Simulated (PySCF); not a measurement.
Caution: the restricted solution is unstable towards spin-unrestricted or complex orbitals, so a lower solution exists.

Z-matrix (Å, degrees):
```
Mn
F 1 1.7080
F 1 1.7083 2 111.84
F 1 1.7136 2 122.23 3 158.40
```
Charge 0, spin multiplicity 1.

Problem. Estimate the charge on the central atom (Mulliken), LUMO, charge on the central atom (meta-Löwdin), coordination number and dipole moment that TPSSh-D3(BJ)/def2-TZVP // TPSS-D3(BJ)/def2-SVP (PySCF) returns for this input.

Solution. 
| Quantity | Result |
|---|---|
| charge on the central atom (Mulliken) | 1.33 e |
| LUMO | -5.09 eV |
| charge on the central atom (meta-Löwdin) | 1.50 e |
| coordination number | 3 |
| dipole moment | 1.22 D |
